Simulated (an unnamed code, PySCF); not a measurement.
Gas-phase reaction (SMILES): O[Si](O)(O)Br [bromo(trihydroxy)silane] → O[Si](O)Br + [OH] (HO); the O-Si bond at the site shown breaks (other sites are not compared here).

Each molecule is optimised on its own at B3LYP-D3(BJ)/def2-TZVP (unnamed code), one conformer each, not searched for the lowest. Valence correlation only, unless marked. UHF or UKS for open shells. Spin-orbit coupling is left out. Frozen are the shells of the preceding noble gas and the d and f shells that filled before the atom's block. No relativistic terms. CBS(X,Y): correlation extrapolated as X^-3; Hartree-Fock from the larger set. [CCSD(T)-MP2]/basis is that difference in the basis named. Thermal terms are rigid-rotor harmonic-oscillator values from B3LYP-D3(BJ) frequencies (unnamed code or PySCF) at 298.15 K and 1 atm. 1 Eh = 627.5095 kcal/mol.

| species | E, RI-MP2/CBS(def2-TZVPP,def2-QZVPP)+[CCSD(T)-MP2]/def2-TZVPP (unnamed code) (Eh) | E, PBE0-D4/def2-TZVPD (unnamed code + dftd4) (Eh) | H - E (Eh) |
|---|---|---|---|
| O[Si](O)(O)Br | -3089.30531 | -3090.80769 | 0.05249 |
| O[Si](O)Br | -3013.40622 | -3014.91053 | 0.03571 |
| [OH] (HO) | -75.67691 | -75.68764 | 0.01169 |

Work out ΔE and ΔH at 298.15 K at the first level, then ΔH at the second.


1. ΔE = [(-3013.40622) + (-75.67691)] - [(-3089.30531)] = 0.22218 Eh = 139.4 kcal/mol at RI-MP2/CBS(def2-TZVPP,def2-QZVPP)+[CCSD(T)-MP2]/def2-TZVPP.
2. The terms H - E add up to -0.00509 Eh, so ΔH = (0.22218 + (-0.00509))×627.5095 = 136.2 kcal/mol.
3. At PBE0-D4/def2-TZVPD the same steps give ΔE = 131.5 and ΔH = 128.3 kcal/mol, a shift of -7.9 from the first level.
4. These values are not checked against measurement here, since the tables used lack a sound gas-phase enthalpy of formation for at least one species.
